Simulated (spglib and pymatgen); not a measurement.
```yaml
crystal:
  lattice:
    - [0.00000, 5.28637, 5.28637]
    - [5.28637, 0.00000, 5.28637]
    - [5.28637, 5.28637, 0.00000]
  atoms:
    - { symbol: Gd, position: [0.12500, 0.62500, 0.12500] }
    - { symbol: Gd, position: [0.62500, 0.12500, 0.12500] }
    - { symbol: Gd, position: [0.12500, 0.12500, 0.12500] }
    - { symbol: Gd, position: [0.12500, 0.12500, 0.62500] }
    - { symbol: Zr, position: [0.12500, 0.62500, 0.62500] }
    - { symbol: Zr, position: [0.62500, 0.12500, 0.62500] }
    - { symbol: Zr, position: [0.62500, 0.62500, 0.12500] }
    - { symbol: Zr, position: [0.62500, 0.62500, 0.62500] }
    - { symbol: O, position: [0.96300, 0.96300, 0.53700] }
    - { symbol: O, position: [0.28700, 0.28700, 0.71300] }
    - { symbol: O, position: [0.71300, 0.28700, 0.71300] }
    - { symbol: O, position: [0.53700, 0.96300, 0.53700] }
    - { symbol: O, position: [0.28700, 0.71300, 0.28700] }
    - { symbol: O, position: [0.96300, 0.53700, 0.96300] }
    - { symbol: O, position: [0.96300, 0.53700, 0.53700] }
    - { symbol: O, position: [0.28700, 0.71300, 0.71300] }
    - { symbol: O, position: [0.53700, 0.96300, 0.96300] }
    - { symbol: O, position: [0.71300, 0.28700, 0.28700] }
    - { symbol: O, position: [0.00000, 0.00000, 0.00000] }
    - { symbol: O, position: [0.25000, 0.25000, 0.25000] }
    - { symbol: O, position: [0.71300, 0.71300, 0.28700] }
    - { symbol: O, position: [0.53700, 0.53700, 0.96300] }
```

### Question
Give it as an XYZ file.

### Answer

```xyz
22
Lattice="0.0000 5.2864 5.2864 5.2864 0.0000 5.2864 5.2864 5.2864 0.0000" Properties=species:S:1:pos:R:3 pbc="T T T"
Gd     3.9648     1.3216     3.9648
Gd     1.3216     3.9648     3.9648
Gd     1.3216     1.3216     1.3216
Gd     3.9648     3.9648     1.3216
Zr     6.6080     3.9648     3.9648
Zr     3.9648     6.6080     3.9648
Zr     3.9648     3.9648     6.6080
Zr     6.6080     6.6080     6.6080
O      7.9295     7.9295    10.1815
O      5.2864     5.2864     3.0344
O      5.2864     7.5384     5.2864
O      7.9295     5.6776     7.9295
O      5.2864     3.0344     5.2864
O      7.9295    10.1815     7.9295
O      5.6776     7.9295     7.9295
O      7.5384     5.2864     5.2864
O     10.1815     7.9295     7.9295
O      3.0344     5.2864     5.2864
O      0.0000     0.0000     0.0000
O      2.6432     2.6432     2.6432
O      5.2864     5.2864     7.5384
O      7.9295     7.9295     5.6776
```

Structure: Materials Project mp-757233, relaxed with DFT. (spglib and pymatgen; tolerance 0.01 Å.)
